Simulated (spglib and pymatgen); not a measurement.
```cif
data_H20Cs12Mn4
_chemical_formula_sum 'Cs12 Mn4 H20'
_space_group_name_H-M_alt 'I4/mcm'
_space_group_IT_number 140
_space_group_name_Hall '-I 4 2c'
_cell_length_a 8.33986
_cell_length_b 8.33986
_cell_length_c 12.56382
_cell_angle_alpha 90.000
_cell_angle_beta 90.000
_cell_angle_gamma 90.000
loop_
_atom_site_label
_atom_site_type_symbol
_atom_site_symmetry_multiplicity
_atom_site_Wyckoff_symbol
_atom_site_fract_x
_atom_site_fract_y
_atom_site_fract_z
_atom_site_occupancy
Cs1 Cs 4 a 0.00000 0.00000 0.25000 1
Cs2 Cs 8 h 0.31854 0.18146 0.00000 1
Mn1 Mn 4 b 0.00000 0.50000 0.25000 1
H1 H 16 l 0.12009 0.37991 0.16528 1
H2 H 4 c 0.00000 0.00000 0.00000 1
```

Question: Compute the powder pattern for Cu Kα radiation (λ = 1.54184 Å).

Answer: Simulated powder pattern, Cu Kα, λ = 1.54184 Å (kinematic, ideal powder, no thermal factors, no anomalous dispersion; the 30 strongest lines at most, above 1 %, up to 2θ = 90°):

| 2θ (°) | I/Imax (%) | hkl |
|---|---|---|
| 20.66 | 17 | (112) |
| 24.90 | 53 | (211) |
| 25.64 | 100 | (202) |
| 28.42 | 30 | (004) |
| 30.31 | 23 | (220) |
| 32.14 | 30 | (213) |
| 33.99 | 13 | (310) |
| 42.03 | 18 | (224) |
| 43.42 | 12 | (215) |
| 44.88 | 11 | (314) |
| 45.42 | 18 | (411) |
| 45.86 | 7.9 | (402) |
| 48.53 | 13 | (332) |
| 48.66 | 17 | (206) |
| 48.84 | 6.0 | (420) |
| 50.08 | 13 | (413) |
| 51.09 | 5.8 | (422) |
| 56.94 | 5.3 | (217) |
| 57.47 | 7.3 | (424) |
| 58.29 | 4.4 | (512) |
| 58.59 | 8.4 | (415) |
| 65.08 | 5.7 | (336) |
| 65.23 | 4.5 | (530) |
| 67.37 | 4.1 | (600) |
| 67.58 | 4.3 | (228) |
| 70.09 | 4.9 | (417) |
| 72.63 | 6.8 | (534) |
| 73.36 | 8.4 | (622) |
| 74.68 | 6.2 | (604) |
| 87.40 | 5.5 | (626) |

Coordinates from mp-643706 of the Materials Project (computed, not measured). Analysis: spglib and pymatgen, 0.01 Å.
